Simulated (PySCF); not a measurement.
Gas-phase reaction: 2 AlCl3 + 3 F2 ⇌ 2 AlF3 + 6 Cl

Energies from PySCF, thermal terms from the rigid-rotor harmonic-oscillator model, ideal gas at 1 bar. The comparison is the NASA 1993 polynomial table, which mixes measured and estimated data. † marks an energy on the PBE0/def2-TZVP geometry and frequencies. CCSD(T) freezes the core. Open shells (unrestricted): Cl (multiplicity 2, electronic degeneracy 6); the rest are closed-shell singlets. Spin-orbit splitting is ignored; it lowers the true energy and changes the entropy of Cl. B3LYP is the form with VWN-RPA correlation. CCSD(T) isn't extrapolated to the basis-set limit; its ΔH°(298 K) is -557.9 kJ in def2-SVP and -538.1 kJ in def2-TZVPP. The harmonic model lacks anharmonicity and excited electronic states, which grow with temperature; levels with a mode under 35 cm⁻¹ are left out. The table's entry may be an old estimate for AlCl3, AlF3 (not checked at source).

ΔH° and ΔS° at 298 K: table -522 kJ, 307 J/K; B3LYP/def2-TZVP† -534 kJ, 332 J/K; BLYP/def2-TZVP† -471 kJ, 332 J/K; CCSD(T)/def2-SVP† -558 kJ, 332 J/K.

**Question.** With the heat capacities included, give log10 K at 500, 600, 800, 1000, 1400 K for each.

**Answer.** 
```json
[
 {"T (K)": "500", "table": "70.7", "B3LYP/def2-TZVP†": "73.2", "BLYP/def2-TZVP†": "66.6", "CCSD(T)/def2-SVP†": "75.7"},
 {"T (K)": "600", "table": "61.7", "B3LYP/def2-TZVP†": "64.0", "BLYP/def2-TZVP†": "58.4", "CCSD(T)/def2-SVP†": "66.0"},
 {"T (K)": "800", "table": "50.5", "B3LYP/def2-TZVP†": "52.5", "BLYP/def2-TZVP†": "48.3", "CCSD(T)/def2-SVP†": "54.0"},
 {"T (K)": "1000", "table": "43.8", "B3LYP/def2-TZVP†": "45.6", "BLYP/def2-TZVP†": "42.3", "CCSD(T)/def2-SVP†": "46.8"},
 {"T (K)": "1400", "table": "36.3", "B3LYP/def2-TZVP†": "37.8", "BLYP/def2-TZVP†": "35.4", "CCSD(T)/def2-SVP†": "38.7"}
]
```
Ten kJ in ΔG° is worth 1.04 decades in K at 500 K and 0.37 at 1400 K. Holding ΔH° and ΔS° at their 298 K values would give 35.5 (table), 37.3 (B3LYP/def2-TZVP†), 34.9 (BLYP/def2-TZVP†) at 1400 K.
